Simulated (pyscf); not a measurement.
Optimised with ωB97X-D3(BJ)/def2-SVP in PySCF. Correlated levels are frozen-core, on RHF or UHF. ΔMP2 is the change of the MP2 total energy from the triple- to the quadruple-zeta basis.

Task: For the elementary gas-phase step H₃C–CH=C=O -> H₂C=CH–CH=O (singlet surface; C–H broken, C–H formed), what barrier and reaction energy does CCSD(T)/def2-TZVPP + ΔMP2(QZVPP) give, measured from the reactant's lowest minimum found?

Result: ΔE‡ = 74.8 kcal/mol, ΔE = -0.6 kcal/mol. Zero-point energy shifts the barrier by -3.0 kcal/mol. It is a hydrogen shift, with an imaginary mode of 1873i cm⁻¹. This is the saddle that the search found; another between the same sides may lie lower. The CCSD(T) − MP2 part came from the unnamed code, without density fitting, on the same reference.
